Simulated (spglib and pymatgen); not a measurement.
```cif
data_Ba6Ca4N12Si4
_chemical_formula_sum 'Ba6 Ca4 Si4 N12'
_space_group_name_H-M_alt 'P 1'
_space_group_IT_number 1
_cell_length_a 6.13165
_cell_length_b 6.13165
_cell_length_c 13.44097
_cell_angle_alpha 99.817
_cell_angle_beta 99.817
_cell_angle_gamma 68.298
loop_
_space_group_symop_operation_xyz
  'x, y, z'
loop_
_atom_site_label
_atom_site_type_symbol
_atom_site_fract_x
_atom_site_fract_y
_atom_site_fract_z
_atom_site_occupancy
Ba1 Ba 0.40339 0.59661 0.25000 1
Ba2 Ba 0.59661 0.40339 0.75000 1
Ba3 Ba 0.79744 0.32134 0.49265 1
Ba4 Ba 0.20256 0.67866 0.50735 1
Ba5 Ba 0.67866 0.20256 0.00735 1
Ba6 Ba 0.32134 0.79744 0.99265 1
Ca1 Ca 0.09027 0.21259 0.21853 1
Ca2 Ca 0.90973 0.78741 0.78147 1
Ca3 Ca 0.78741 0.90973 0.28147 1
Ca4 Ca 0.21259 0.09027 0.71853 1
Si1 Si 0.92785 0.63055 0.07955 1
Si2 Si 0.07215 0.36945 0.92045 1
Si3 Si 0.36945 0.07215 0.42045 1
Si4 Si 0.63055 0.92785 0.57955 1
N1 N 0.98318 0.89040 0.13006 1
N2 N 0.01682 0.10960 0.86994 1
N3 N 0.10960 0.01682 0.36994 1
N4 N 0.89040 0.98318 0.63006 1
N5 N 0.19663 0.37787 0.05395 1
N6 N 0.80337 0.62213 0.94605 1
N7 N 0.62213 0.80337 0.44605 1
N8 N 0.37787 0.19663 0.55395 1
N9 N 0.76987 0.56559 0.16067 1
N10 N 0.23013 0.43441 0.83933 1
N11 N 0.43441 0.23013 0.33933 1
N12 N 0.56559 0.76987 0.66067 1
```

Determine the space group and list the independent atoms.

Monoclinic, point group 2/m, Pearson symbol mS52; the primitive cell holds 26 atoms. Sites, in one of the equivalent choices of origin:

Space group C2/c (No. 15); a = 10.1488 Å, b = 6.8840 Å, c = 13.4410 Å, α = γ = 90.00°, β = 101.89°

| atom | site | symmetry | x | y | z |
|---|---|---|---|---|---|
| Ba | 4e | 2 | 0.0000 | 0.5966 | 0.2500 |
| Ba | 8f | 1 | 0.0594 | 0.2619 | 0.4927 |
| Ca | 8f | 1 | 0.1514 | 0.0612 | 0.2185 |
| Si | 8f | 1 | 0.2792 | 0.3514 | 0.0796 |
| N | 8f | 1 | 0.0632 | 0.0464 | 0.8699 |
| N | 8f | 1 | 0.2872 | 0.0906 | 0.0539 |
| N | 8f | 1 | 0.1677 | 0.3979 | 0.1607 |

Structure: Materials Project mp-1019520, relaxed with DFT. Analysis: spglib and pymatgen, 0.01 Å.
